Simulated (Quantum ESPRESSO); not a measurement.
**Quadrupole interaction in K$_{2}$NaInBr$_{6}$**

```xyz
10
Lattice="0.0000 5.5974 5.5974 5.5974 0.0000 5.5974 5.5974 5.5974 0.0000" Properties=species:S:1:pos:R:3 pbc="T T T"
K      8.3961     8.3961     8.3961
K      2.7987     2.7987     2.7987
Na     5.5974     5.5974     5.5974
In     0.0000     0.0000     0.0000
Br     2.7001     5.5974     5.5974
Br     8.4947     5.5974     5.5974
Br     5.5974     2.7001     5.5974
Br     5.5974     8.4947     5.5974
Br     5.5974     5.5974     2.7001
Br     5.5974     5.5974     8.4947
```
Geometry: a computed entry of the Materials Project; it was not checked against measured cells. It is K2NaInBr6 in Fm-3m; whether this form has been observed was not checked. Stability against distortions was not tested.

Convention: |Vzz| is the largest principal value, η_Q = (Vxx − Vyy)/Vzz, |C_Q| = |eQVzz/h|. Cores are frozen. Against all-electron runs on small test molecules, this scheme's |Vzz| missed by −5 % on Br.

Quadrupole moments taken as inputs (sizes, barn, from the tables of PySCF and pymatgen): ³⁹K 0.0585, ²³Na 0.104, ¹¹⁵In 0.77, ⁷⁹Br 0.313.

Problem. What do the calculations give at each independent site (field gradients by the PAW reconstruction of the field gradient on a scalar-relativistic PBE ground state (a modified build of Quantum ESPRESSO, JTH datasets), 30 Ha, k-mesh 4×4×4 through Γ)?

Solution. 
| site | site symmetry | Vzz (a.u.) | η_Q | ∣C_Q∣ (MHz) |
|---|---|---|---|---|
| K (atoms 1, 2) | -43m | 0 | – | 0 (³⁹K) |
| Na (atom 3) | m-3m | 0 | – | 0 (²³Na) |
| In (atom 4) | m-3m | 0 | – | 0 (¹¹⁵In) |
| Br (atoms 5, 6, 7, 8, 9, 10) | 4mm | 2.703 | 0.00 | 199 (⁷⁹Br) |
